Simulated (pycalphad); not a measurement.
CALPHAD calculation (pycalphad, COST 507 light-alloy database (1999)), 1 atm. The database dates from 1999; later assessments differ in places, in temperatures and in the compounds included. Amounts are mole fractions of atoms.

### Question
Give the equilibrium state of Al-49Ta (wt.%) at 1200 K.

### Answer
liquid, fraction 0.502, with 1.0 Ta wt.%; AL3M_D022, fraction 0.498, with 69.1 Ta wt.%.

### Question
Give the equilibrium state of Al-49Ta (wt.%) at 550 K.

### Answer
```
T = 550.00 K, P = 101325 Pa, N = 1 mol of atoms
G = -33393 J/mol, H = -9795 J/mol, S = 42.91 J/(mol K)  (SER reference)
chemical potentials (J/mol): Al -17722, Ta -142791
phase             fraction      x(Al)      x(Ta)
AL3M_D022           0.5012     0.7500     0.2500
FCC_A1              0.4988     1.0000   1.36e-05
```

Database names, with the compositions (at.%) that they take in these runs: AL3M_D022: Al 75 Ta 25. FCC_A1 is fcc.
